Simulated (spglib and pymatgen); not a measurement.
Space group P4₂/mnm (No. 136); a = b = 7.6536 Å, c = 6.9833 Å, α = β = γ = 90.00°

| atom | site | symmetry | x | y | z |
|---|---|---|---|---|---|
| Zr | 4d | -4.. | 0.0000 | 0.5000 | 0.2500 |
| Zr | 4f | m.2m | 0.1586 | 0.1586 | 0.0000 |
| Zr | 4g | m.2m | 0.1972 | 0.1972 | 0.5000 |
| Al | 8j | ..m | 0.3792 | 0.3792 | 0.2158 |

Question: Decompose the zone-centre vibrations into irreducible representations and say which are IR or Raman active.

Answer: Point group 4/mmm, 20 atoms in the primitive cell, 60 modes. Γ = 4A1g + 3A2g + 4B1g + 5B2g + 7Eg + 2A1u + 5A2u + 4B1u + B2u + 9Eu. Acoustic: A2u + Eu. IR active: 4A2u + 8Eu. Raman active: 4A1g + 4B1g + 5B2g + 7Eg. Silent: 3A2g + 2A1u + 4B1u + B2u. (Labels as in phonopy's character tables, standard setting.)

Question: Which tensor components does the point group allow?

Answer: 
```
Item                                                                                   Result
------------------------  -------------------------------------------------------------------
Point group                                                                             4/mmm
Centre of inversion                                                                       yes
Chiral (Sohncke) group                                                                     no
Spontaneous polarisation                                                            forbidden
Dielectric tensor                                       2 independent; non-zero ε11, ε22, ε33
Piezoelectric tensor                                                                 all zero
Elastic tensor            6 independent; non-zero C11, C12, C13, C22, C23, C33, C44, C55, C66
```

(Cartesian frame: a along x, b in the xy plane; Voigt indices.)

The structure is the DFT-relaxed one (GGA, GGA+U or r2SCAN) of Materials Project entry mp-13470. Analysis: spglib and pymatgen, 0.01 Å.
